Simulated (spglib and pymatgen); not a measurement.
Simulated powder pattern, Cu Kα1, λ = 1.54056 Å (kinematic, ideal powder, no thermal factors, no anomalous dispersion; the 14 strongest lines at most, above 1 %, up to 2θ = 90°):

| 2θ (°) | I/Imax (%) |
|---|---|
| 21.55 | 100 |
| 22.06 | 39 |
| 22.73 | 14 |
| 25.67 | 16 |
| 27.05 | 12 |
| 28.60 | 31 |
| 29.77 | 11 |
| 31.22 | 15 |
| 33.30 | 9.8 |
| 43.67 | 15 |
| 43.91 | 11 |
| 47.07 | 10 |
| 47.62 | 15 |
| 50.17 | 12 |

Q: Which structure gives this pattern?
A) LuHfF7, P2₁ (No. 4), a = 5.8754 Å, b = 5.5781 Å, c = 8.0311 Å, α = γ = 90.00°, β = 102.89°
B) KGdF4, Pnma (No. 62), a = 6.1343 Å, b = 3.6434 Å, c = 15.3815 Å, α = β = γ = 90.00°
C) GdHfF7, P2₁ (No. 4), a = 6.0742 Å, b = 5.7257 Å, c = 8.2406 Å, α = γ = 90.00°, β = 102.26°
D) Gd2Hf2O7, Fd-3m, origin choice 1 (No. 227), a = b = c = 10.5119 Å, α = β = γ = 90.00°

A: C, GdHfF7, P2₁ (No. 4), a = 6.0742 Å, b = 5.7257 Å, c = 8.2406 Å, α = γ = 90.00°, β = 102.26°

Other candidates: LuHfF7, DFT-relaxed, Materials Project mp-1210837; KGdF4, DFT-relaxed, Materials Project mp-1211415; Gd2Hf2O7, DFT-relaxed, Materials Project mp-1190245.

Structure: Materials Project mp-1212387, relaxed with DFT. Analysis: spglib and pymatgen, 0.01 Å.
